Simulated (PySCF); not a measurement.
Gas-phase reaction: 4 H₃SiN(CH₃)₂ ⇌ 4 H₃SiNH₂ + C₄H₆ (butadiene) + 2 C₂H₅

Method: PySCF energies (xtb for GFN2) plus ideal-gas RRHO corrections (1 bar). † marks an energy on the PBE0/def2-TZVP geometry and frequencies; other levels use their own. Open shells (unrestricted): C₂H₅ (multiplicity 2); the rest are closed-shell singlets. GFN2 has no spin-polarisation term. H₃SiNH₂: computed as isolated molecules; such fragments, hydroxides, amides, oligomers or adducts are transient or little studied in the gas.

```csv
level,"ΔH°(298 K), kJ"
BLYP/def2-TZVP†,164
GFN2-xTB,[?]
HF/def2-TZVP†,90
PBE/def2-SVP,336
LDA/def2-TZVP†,[?]
ωB97M-V/def2-TZVP†,[?]
```

Problem. Fill in the missing entries.

Solution. 
- GFN2-xTB, ΔH°(298 K), kJ: 722
- LDA/def2-TZVP†, ΔH°(298 K), kJ: 428
- ωB97M-V/def2-TZVP†, ΔH°(298 K), kJ: 283
